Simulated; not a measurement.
Input (CCSD(T)/aug-cc-pVDZ):

Input for the program:
```yaml
crystal:
  periodic: [false, false, false]
  atoms:
    - {symbol: O, position_ang: [-0.85177096, -0.26286977, -1.11410600]}
    - {symbol: O, position_ang: [-0.78317183, -0.24781217, 0.26778959]}
    - {symbol: N, position_ang: [0.38790164, 0.11808364, 0.85166684]}
    - {symbol: O, position_ang: [1.29552886, 0.40735875, 0.10110793]}
basis:
  gaussian:
    orbitals: aug-cc-pVDZ
total_charge: -1
magnetization: {spin_polarized: false}
correlation: {method: ccsd_t, electrons: outside_noble_gas}
output: {forces: true}
```

End of the output:

```
integrals: 0.10 GiB planned
891 factors; integrals over basis functions are off by at most 1.4e-3 eV
mean field: 0.24 GiB planned
mean field evaluation 1: about -7582.9293 eV, gradient 5.0e1 eV
mean field evaluation 2: about -7582.9325 eV, gradient 5.0e1 eV
mean field evaluation 4: about -7588.1754 eV, gradient 7.1e0 eV
mean field evaluation 8: about -7588.3966 eV, gradient 2.8e-1 eV
mean field evaluation 16: about -7588.1707 eV, gradient 7.1e0 eV
mean field -7588.39739349 eV, -278.8684606104 hartree, gradient 1.6e-6 eV, S^2 0.000000; 0 other end points of the search recorded, 0 dependent functions left out; unrestricted orbitals would lower it
4 core orbitals not correlated
reference -7588.39739349 eV, -278.8684606104 hartree; 12, 12 occupied and 76, 76 virtual orbitals, 891 factors
densities: 0.48 GiB planned
second order -21.62381171 eV of doubles, -0.00000000 eV of singles
coupled cluster: 0.35 GiB planned
cycle   1  -20.42553737 eV  change     1.2e0 eV  update   1.9e-1
cycle   2  -21.32608594 eV  change   -9.0e-1 eV  update   7.8e-2
cycle   3  -21.56808085 eV  change   -2.4e-1 eV  update   5.4e-2
cycle   4  -21.62472425 eV  change   -5.7e-2 eV  update   2.9e-2
cycle   5  -21.60165496 eV  change    2.3e-2 eV  update   1.8e-2
cycle   6  -21.61606501 eV  change   -1.4e-2 eV  update   1.0e-2
cycle   7  -21.62255907 eV  change   -6.5e-3 eV  update   4.4e-3
cycle   8  -21.62252503 eV  change    3.4e-5 eV  update   1.8e-3
cycle   9  -21.62326422 eV  change   -7.4e-4 eV  update   5.6e-4
cycle  10  -21.62393452 eV  change   -6.7e-4 eV  update   2.2e-4
cycle  11  -21.62345892 eV  change    4.8e-4 eV  update   9.4e-5
cycle  12  -21.62345622 eV  change    2.7e-6 eV  update   5.0e-5
cycle  13  -21.62348381 eV  change   -2.8e-5 eV  update   2.5e-5
cycle  14  -21.62346862 eV  change    1.5e-5 eV  update   1.1e-5
cycle  15  -21.62349544 eV  change   -2.7e-5 eV  update   5.2e-6
cycle  16  -21.62350262 eV  change   -7.2e-6 eV  update   2.4e-6
coupled cluster: 0.35 GiB planned
perturbative correction -1.08435663 eV, -0.0398493711 hartree
the calculation of the forces begins
Total energy: -7611.10525275 eV, -279.7029590460 hartree
Atom 0 at    -0.851771    -0.262870    -1.114106 Å, force     0.121779     0.041820    -0.736317 eV/Å
Atom 1 at    -0.783172    -0.247812     0.267790 Å, force    -0.726976    -0.231681     0.597325 eV/Å
Atom 2 at     0.387902     0.118084     0.851667 Å, force    -0.411717    -0.134393     1.011004 eV/Å
Atom 3 at     1.295529     0.407359     0.101108 Å, force     1.016914     0.324254    -0.872013 eV/Å
Dipole moment:     0.136405     0.040964     0.417855 e Å
```

It need not be the lowest isomer of its formula. Whether it binds its extra electron was not tested at this geometry.
